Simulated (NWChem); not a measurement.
Molecule: C3H7FSi; SMILES F[SiH2]C(=C)C

```xyz
12

C      0.8974     1.7707    -0.4202
C     -0.0052     0.8655    -0.0133
C     -1.4425     1.2127     0.2522
Si     0.5620    -0.8933     0.2473
F     -0.3268    -1.8932    -0.6871
H      0.6296     2.8246    -0.5687
H      1.9393     1.5026    -0.6238
H     -1.7185     0.9963     1.2982
H     -2.1145     0.6073    -0.3784
H     -1.6503     2.2757     0.0556
H      0.3408    -1.3371     1.6551
H      1.9935    -1.0346    -0.1398
```
Atoms are numbered in this order, from 1.

All runs: NWChem. STO-3G and 3-21G are far too small for this property and stand as cheap habits. All runs use the structure optimised with PBE0/def2-SVP. No frequency run checked for a minimum. Field at 589 nm.

For level B3LYP/STO-3G:

- isotropic polarisability (bohr³) = 29.4
- anisotropy (bohr³) = 18.4

What are these values for level B3LYP/def2-SVP?

The isotropic polarisability (bohr³) is 56.3 and the anisotropy (bohr³) is 26.5.
